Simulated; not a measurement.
Consider the energy change from cell B to cell A (Si put in). Reaction: cell B + Si (diamond) → cell A. A negative value means that the right-hand side lies lower.

Cell A: a cell of composition Si81, 2.28 g/cm³, strained in plane, with a, b and their angle held at those of Si (diamond, Fd-3m); spin state with PBE: run without spin, k-point mesh 4×2×1.
```
Si
1.0
    5.46997    -0.00003     0.01429
   -0.00007    12.23116     0.05228
    0.06424     0.10510    24.79462
Si
81
Direct
  0.26380   0.21643   0.05973
  0.24809   0.80456   0.13741
  0.25769   0.40678   0.24252
  0.25238   0.00127   0.34041
  0.25999   0.59556   0.44275
  0.48948   0.06817   0.01563
  0.50471   0.65691   0.10927
  0.49570   0.25290   0.21835
  0.49427   0.85255   0.31025
  0.49442   0.44830   0.41203
  0.72956   0.00593   0.09109
  0.74341   0.60727   0.18783
  0.74364   0.20036   0.29266
  0.74263   0.80311   0.38264
  0.67077   0.36313   0.48790
  0.98922   0.85787   0.06318
  0.01292   0.45989   0.17040
  0.99662   0.05220   0.26736
  0.00345   0.65115   0.36746
  0.00350   0.24987   0.45763
  0.77146   0.70136   0.03218
  0.76936   0.30944   0.14905
  0.75165   0.90368   0.23784
  0.75393   0.50432   0.33990
  0.76003   0.09533   0.44312
  0.00541   0.53987   0.01865
  0.98070   0.15047   0.12205
  0.00006   0.75276   0.21348
  0.99286   0.35321   0.31239
  0.99350   0.94715   0.41237
  0.24979   0.50374   0.09469
  0.24504   0.10252   0.19323
  0.24360   0.70150   0.28981
  0.24206   0.30319   0.38413
  0.17216   0.86077   0.48712
  0.52696   0.35985   0.07669
  0.49101   0.95398   0.16575
  0.50587   0.55657   0.26539
  0.49889   0.14972   0.36878
  0.50597   0.74908   0.45653
  0.08316   0.59423   0.53298
  0.08931   0.99625   0.63367
  0.08787   0.39814   0.73490
  0.08942   0.79560   0.83697
  0.05288   0.19099   0.91763
  0.83810   0.74836   0.51806
  0.84258   0.14692   0.60741
  0.84092   0.54933   0.71087
  0.84583   0.94495   0.80786
  0.83607   0.35383   0.90502
  0.60034   0.79944   0.59184
  0.59672   0.19541   0.68377
  0.59972   0.59809   0.78759
  0.59061   0.99097   0.88038
  0.66279   0.41654   0.98791
  0.34857   0.94440   0.56215
  0.34734   0.34800   0.66370
  0.34297   0.74482   0.76188
  0.33793   0.13985   0.85198
  0.34116   0.53995   0.95725
  0.58267   0.09426   0.53283
  0.59038   0.49919   0.63642
  0.59019   0.89574   0.73592
  0.58064   0.29692   0.83279
  0.58290   0.69797   0.94266
  0.33819   0.24890   0.51826
  0.34102   0.64700   0.60819
  0.34392   0.04465   0.70630
  0.34038   0.44827   0.80659
  0.33974   0.84684   0.91193
  0.09987   0.30046   0.59169
  0.10019   0.69543   0.68559
  0.09261   0.09345   0.77913
  0.10517   0.49678   0.88133
  0.16800   0.94374   0.98676
  0.84731   0.44612   0.56365
  0.84855   0.84652   0.66410
  0.84128   0.24590   0.75904
  0.83948   0.64793   0.86531
  0.82500   0.04822   0.95369
  0.34528   0.25980   0.97300
```

Cell B: a cell of composition Si80, 2.28 g/cm³, strained in plane, with a, b and their angle held at those of Si (diamond, Fd-3m); spin state with PBE: run without spin, k-point mesh 4×2×1.
```
CELL_PARAMETERS angstrom
      5.46999     0.00000     0.00000
      0.00000    12.23127     0.00000
      0.00000     0.00000    24.50491
ATOMIC_POSITIONS crystal
  Si 0.25300 0.20537 0.03298
  Si 0.24347 0.79957 0.13752
  Si 0.24206 0.40000 0.23751
  Si 0.24347 0.00043 0.33750
  Si 0.25304 0.59462 0.44204
  Si 0.49872 0.05124 0.01819
  Si 0.49248 0.65175 0.10871
  Si 0.48950 0.24876 0.21262
  Si 0.48551 0.84960 0.30973
  Si 0.48769 0.44671 0.41102
  Si 0.73517 0.99865 0.09251
  Si 0.73498 0.60213 0.18614
  Si 0.73498 0.19786 0.28887
  Si 0.73516 0.80134 0.38249
  Si 0.66670 0.36223 0.48750
  Si 0.98771 0.85328 0.06399
  Si 0.98555 0.45039 0.16529
  Si 0.98953 0.05124 0.26240
  Si 0.99250 0.64824 0.36631
  Si 0.99879 0.24874 0.45683
  Si 0.75300 0.70537 0.03298
  Si 0.74347 0.29957 0.13752
  Si 0.74206 0.90000 0.23751
  Si 0.74347 0.50043 0.33750
  Si 0.75304 0.09462 0.44204
  Si 0.99872 0.55124 0.01819
  Si 0.99248 0.15175 0.10871
  Si 0.98950 0.74876 0.21262
  Si 0.98551 0.34960 0.30973
  Si 0.98769 0.94671 0.41102
  Si 0.23517 0.49865 0.09251
  Si 0.23498 0.10213 0.18614
  Si 0.23498 0.69786 0.28887
  Si 0.23516 0.30134 0.38249
  Si 0.16670 0.86223 0.48750
  Si 0.48771 0.35328 0.06399
  Si 0.48555 0.95039 0.16529
  Si 0.48953 0.55124 0.26240
  Si 0.49250 0.14824 0.36631
  Si 0.49879 0.74874 0.45683
  Si 0.08034 0.59463 0.53298
  Si 0.08987 0.00043 0.63752
  Si 0.09127 0.40000 0.73751
  Si 0.08986 0.79957 0.83750
  Si 0.08029 0.20538 0.94204
  Si 0.83461 0.74876 0.51819
  Si 0.84086 0.14825 0.60871
  Si 0.84383 0.55124 0.71262
  Si 0.84782 0.95040 0.80973
  Si 0.84565 0.35329 0.91102
  Si 0.59817 0.80135 0.59251
  Si 0.59835 0.19787 0.68614
  Si 0.59835 0.60214 0.78887
  Si 0.59818 0.99866 0.88249
  Si 0.66663 0.43777 0.98750
  Si 0.34562 0.94672 0.56399
  Si 0.34778 0.34961 0.66529
  Si 0.34380 0.74876 0.76240
  Si 0.34084 0.15176 0.86631
  Si 0.33455 0.55126 0.95683
  Si 0.58034 0.09463 0.53298
  Si 0.58987 0.50043 0.63752
  Si 0.59127 0.90000 0.73751
  Si 0.58986 0.29957 0.83750
  Si 0.58029 0.70538 0.94204
  Si 0.33461 0.24876 0.51819
  Si 0.34086 0.64825 0.60871
  Si 0.34383 0.05124 0.71262
  Si 0.34782 0.45040 0.80973
  Si 0.34565 0.85329 0.91102
  Si 0.09817 0.30135 0.59251
  Si 0.09835 0.69787 0.68614
  Si 0.09835 0.10214 0.78887
  Si 0.09818 0.49866 0.88249
  Si 0.16663 0.93777 0.98750
  Si 0.84562 0.44672 0.56399
  Si 0.84778 0.84961 0.66529
  Si 0.84380 0.24876 0.76240
  Si 0.84084 0.65176 0.86631
  Si 0.83455 0.05126 0.95683
```

Reference: Si (diamond, Fd-3m), 4 atoms in the cell, the relaxed perfect crystal repeated, atoms not moved again, k-point mesh 4×2×18 on the run's own vectors.

Computed with an electronic-structure code (plane waves, PAW), the program's default PAW set, cutoff 420 eV, 500 eV for r2SCAN. The structures are at rest with PBE, within the held lattices; other levels are single points on them. HSE06 runs on coarser k-point meshes, mended by the PBE difference between the two meshes. Neutral cells; Fermi-Dirac smearing of at most 0.05 eV in the solids, energies taken to zero width. The lattices are those relaxed with PBE or held as stated, so at other levels the solids can be strained, which adds to the spread. Larger cells are relaxed from a start prepared with the learned potential CHGNet, on a coarser mesh till forces fall under 0.03 eV/Å, which some starts already meet. A dispersion term (D3(BJ), or D4 for r2SCAN) was computed beside these levels and is taken off wherever the name lacks it. The PAW files were made for PBE and serve at the other functionals too. Space groups of crystals are read within 0.01 Å. Nuclei at rest; no vibrational terms. The structures are the rest points that the relaxations reached, not proven lowest. Values are for these cell sizes. Cell B has symmetry C222₁ within 0.02 Å and got no random move, so less symmetric positions, which may lie lower, weren't tried.

Give the value at the level r2SCAN.

2.76 eV, for cell B + Si (diamond) → cell A.

How does the value move with the functional?


```tsv
Method	value (eV)	less r2SCAN
PBE	2.42	-0.34
HSE06	2.83	0.07
```

The levels shown span 0.41 eV, from PBE (2.42) to HSE06 (2.83).

The program is a code for electronic structure.
